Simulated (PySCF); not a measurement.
Ge(H)2(SeH)2 (GeH4Se2), SMILES [SeH][GeH2][SeH].

Coordinates come from a PBE0-D3(BJ)/def2-SVP optimisation. The structure was generated by enumeration, and PubChem lists no compound with its InChIKey, so it may never have been made. The values are those of a single conformer.

Two levels are set side by side: TDDFT-PBE/def2-SVPD (PySCF) and TDDFT-ωB97X/def2-SVPD (PySCF). Vertical, same geometry. The lowest singlet is HOMO→LUMO 97 % with PBE and HOMO→LUMO 80 % with the other functional; states are paired by order. Differences are taken from unrounded values.

| quantity | TDDFT-ωB97X |
|---|---|
| lowest singlet excitation (eV) | 4.85 |
| lowest triplet excitation (TDA) (eV) | 4.43 |
| first bright state (f over 0.05) (eV) | 5.74 |
| its oscillator strength | 0.05 |

Question: What does TDDFT-PBE give, and how far is it from TDDFT-ωB97X? (The exact figures need the calculation; the answer reports its results.)

Answer: 
```json
[
 {"quantity": "lowest singlet excitation (eV)", "TDDFT-PBE": "4.08", "TDDFT-PBE minus TDDFT-ωB97X": "-0.77"},
 {"quantity": "lowest triplet excitation (TDA) (eV)", "TDDFT-PBE": "3.68", "TDDFT-PBE minus TDDFT-ωB97X": "-0.75"},
 {"quantity": "first bright state (f over 0.05) (eV)", "TDDFT-PBE": "4.95", "TDDFT-PBE minus TDDFT-ωB97X": "-0.79"},
 {"quantity": "its oscillator strength", "TDDFT-PBE": "0.07", "TDDFT-PBE minus TDDFT-ωB97X": "0.01"}
]
```

A lower first singlet is the usual sign of a functional without exact exchange. Differences between two approximate levels are no errors against the true value.

Rough cost on one machine, each run with all the roots and properties that it gave: TDDFT-ωB97X against TDDFT-PBE about 10 times.
